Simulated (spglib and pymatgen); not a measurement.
Total pair distribution g(r) of the ideal crystal, all pairs weighted alike, broadened by a Gaussian of σ = 0.08 Å:

```
r (Å) | g(r)
      1.9 |  0.00
      2.0 |  0.03
      2.1 | ##### 0.74
      2.2 | ########################## 3.98
      2.3 | ############################## 4.52
      2.4 | ####### 1.08
      2.5 |  0.06
      2.6 | ## 0.23
      2.7 | ######### 1.29
      2.8 | ########## 1.55
      2.9 | ### 0.39
      3.0 |  0.02
      3.1 |  0.00
      3.2 |  0.00
      3.3 |  0.01
      3.4 | ## 0.28
      3.5 | ############# 1.98
      3.6 | #################### 2.97
      3.7 | ####### 1.04
      3.8 | ######### 1.42
      3.9 | ######################### 3.78
      4.0 | ############### 2.25
      4.1 | ## 0.29
      4.2 |  0.01
      4.3 |  0.07
      4.4 | ####### 1.00
      4.5 | #################### 2.96
      4.6 | ############ 1.88
      4.7 | ## 0.26
      4.8 |  0.01
      4.9 |  0.00
      5.0 |  0.00
      5.1 |  0.00
      5.2 |  0.00
      5.3 |  0.04
      5.4 | #### 0.64
      5.5 | ################# 2.51
      5.6 | ############## 2.07
      5.7 | ## 0.36
      5.8 | # 0.17
      5.9 | ######### 1.37
      6.0 | ################# 2.59
```

**Question.** To which candidate does the pair distribution belong?
A. Gd2SeO2, P-3m1 (No. 164), a = b = 3.8929 Å, c = 6.8789 Å, α = β = 90.00°, γ = 120.00°
B. RbGdO2, R-3m, hexagonal axes (No. 166), a = b = 3.5427 Å, c = 19.5593 Å, α = β = 90.00°, γ = 120.00°
C. VBiO4, C2/c (No. 15), a = 7.3379 Å, b = 11.7477 Å, c = 5.1774 Å, α = γ = 90.00°, β = 134.88°
D. Gd2BiO2, I4/mmm (No. 139), a = b = 3.9120 Å, c = 13.6303 Å, α = β = γ = 90.00°

**Answer.** D, Gd2BiO2, I4/mmm (No. 139), a = b = 3.9120 Å, c = 13.6303 Å, α = β = γ = 90.00°

Other candidates: VBiO4, DFT-relaxed, Materials Project mp-23506; Gd2SeO2, DFT-relaxed, Materials Project mp-13973; RbGdO2, DFT-relaxed, Materials Project mp-7976.

Structure: Materials Project mp-1070662, relaxed with DFT. (spglib and pymatgen; tolerance 0.01 Å.)
